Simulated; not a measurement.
Input and output of a self-consistent single point for Ba (Im-3m, 1 atom in the cell) (unnamed code).

Computed with PBE (plane waves, PAW; the unnamed code).

The change in words: lattice scaled by 0.98; kpoints.mp_grid.grid: 9 9 9 → 22 22 22; scf.occupations.width: 0.1 eV → 0.05 eV. Reference geometry:
```yaml
crystal:
  lattice:
    - [-2.49745, 2.49745, 2.49745]
    - [2.49745, -2.49745, 2.49745]
    - [2.49745, 2.49745, -2.49745]
  atoms:
    - { symbol: Ba, position: [0.00000, 0.00000, 0.00000] }
```

Reference input (self-consistent single point, DFT, PBE, plane waves, default PAW files): basis.ecutwfc = 420 eV; kpoints.mp_grid.grid = 9 9 9; hamiltonian.xc = pbe; hamiltonian.pseudopotentials = {kind: paw} (the program's default PAW files); scf.occupations.method = gaussian; scf.occupations.width = 0.1 eV. This run's input differs from it in these lines:

Input for the unnamed code:
```diff
@@ -3,5 +3,5 @@
   lattice:
-    - [-2.49745000, 2.49745000, 2.49745000]
-    - [2.49745000, -2.49745000, 2.49745000]
-    - [2.49745000, 2.49745000, -2.49745000]
+    - [-2.44750100, 2.44750100, 2.44750100]
+    - [2.44750100, -2.44750100, 2.44750100]
+    - [2.44750100, 2.44750100, -2.44750100]
   atoms:
@@ -11,3 +11,3 @@
 kpoints:
-  mp_grid: { grid: [9, 9, 9] }
+  mp_grid: { grid: [22, 22, 22] }
 hamiltonian:
@@ -16,3 +16,3 @@
 scf:
-  occupations: { method: gaussian, width: 0.1 eV }
+  occupations: { method: gaussian, width: 0.05 eV }
 output:
```

Output (repeated stretches shortened):

```
SCF iter   1: F=—  HF=-5949.530742 eV  |F-HF|=—  |Δ(HF+E_count)|=         —  Δρ=1.18e-3  dr2=1.18e-3  ethr=1.77e-3  ⟨swp⟩=8.1  Hψ=30053  notcnv=0
all-band conjugate gradients solve this SCF's bands
preconditioner: auto → Kerker (q_TF=auto, 2.032 Å⁻¹)
SCF iter   2: F=—  HF=-5949.530985 eV  |F-HF|=—  |Δ(HF+E_count)|=   2.43e-4  Δρ=8.15e-4  dr2=5.99e-4  ethr=1.18e-5  ⟨swp⟩=2.5  Hψ=6761  notcnv=0
   [... lines left out ...]
SCF iter   5: F=-5949.531055 eV  HF=-5949.531055 eV  |F-HF|=2.34e-8  |Δ(HF+E_count)|=   1.79e-6  Δρ=8.74e-6  dr2=4.95e-8  ethr=1.62e-8  ⟨swp⟩=2.0  Hψ=4274  notcnv=0  defer=1
SCF iter   6: F=-5949.531055 eV  HF=-5949.531055 eV  |F-HF|=1.98e-9  |Δ(HF+E_count)|=   3.07e-8  Δρ=1.69e-6  dr2=1.88e-9  ethr=4.95e-10  ⟨swp⟩=3.3  Hψ=12484  notcnv=0
the search or the solves at the SCF's close seem to have found levels that the self-consistency loop had missed (the run counts 1) …
SCF 1 converged in 6 iterations: F = -5949.531055 eV  dr2 = 1.88e-9
Free energy (F): -5949.531055 eV
Internal energy: -5949.529663 eV  (E = F + TS)
E sigma→0 (E₀):  -5949.530359 eV
Entropy (-TS):   -0.001392 eV (-1.392 meV/atom)
Fermi energy:    6.373486 eV
--- Forces (eV/Å), atoms counted from 1 ---
  atom   1  Ba     0.00000000    -0.00000000     0.00000000
--- Stress (GPa, compression-positive) ---
        0.731931       0.000000       0.000000
        0.000000       0.731931       0.000000
        0.000000       0.000000       0.731931
  P = ⅓ Tr σ = 0.7319 GPa (7.319 kbar)
  The stress holds the Pulay correction. Without it, at fixed plane waves, as pw.x and ABINIT print it: P = 0.7305 GPa
```

The run converged in 6 iterations. Against the reference run the free energy rises by 11.0 meV/atom and the pressure goes from 0.15 to 0.73 GPa.

The starting cell has typed, rounded lattice constants, without a prior relaxation at this level. Its lattice was rescaled by up to half a per cent. For this run, on top of that: lattice scaled by 0.98. The unnamed code's pressure includes its estimate of the finite-basis (Pulay) stress.
